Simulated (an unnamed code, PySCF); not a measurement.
Isomers of C2H5B. Gas-phase values, no solvent. One relaxed conformer stands for each flexible species; it need not be the lowest. Strings in code marks are SMILES.

Quantity: electronic energy of isomers of C2H5B relative to `BC=C`, in kcal/mol. The restricted reference of `BC=C` is unstable towards unrestricted orbitals.

Level 1: frozen-core CCSDT(Q)/6-31g // B3LYP-D3(BJ)/def2-TZVP (unnamed code)
Level 2: PBE-D3(BJ)/def2-TZVP // B3LYP-D3(BJ)/def2-TZVP (PySCF)
Level 3: M06-2X/6-31G* // B3LYP-D3(BJ)/def2-TZVP (PySCF)
Level 4: HF/STO-3G // B3LYP-D3(BJ)/def2-TZVP (PySCF)

```csv
species,level 2,level 3,level 4
`[H]/B=C/C`,15.4,18.5,22.6
`B1CC1`,8.26,9.81,4.12
`C=BC`,-1.80,4.52,10.6
```

Question: What does level 1 give for each?

Answer: 
- `[H]/B=C/C`: 19.1
- `B1CC1`: 20.5
- `C=BC`: 4.82
